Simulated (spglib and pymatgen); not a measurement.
The cell below is in an arbitrary setting: basis, origin, orientation and order of atoms are not standard.

```
CELL_PARAMETERS angstrom
     -1.71597    -2.44422     0.74513
      1.47732    -2.50760     1.00171
     -0.02495     3.96222     1.28929
ATOMIC_POSITIONS crystal
  Fe 0.70118 0.97967 0.62046
  O  0.70118 0.97967 0.12046
```

Q: Find the space group, the conventional cell and the occupied Wyckoff positions.

A: Tetragonal, point group 4/mmm, Pearson symbol tI4; the primitive cell holds 2 atoms. Sites, in one of the equivalent choices of origin:

Space group I4/mmm (No. 139); a = b = 3.204 Å, c = 4.167 Å, α = β = γ = 90.00°

| atom | site | symmetry | x | y | z |
|---|---|---|---|---|---|
| Fe | 2a | 4/mmm | 0.0000 | 0.0000 | 0.0000 |
| O | 2b | 4/mmm | 0.0000 | 0.0000 | 0.5000 |

The structure is the DFT-relaxed one (GGA, GGA+U or r2SCAN) of Materials Project entry mp-715262. (spglib and pymatgen; tolerance 0.01 Å.)
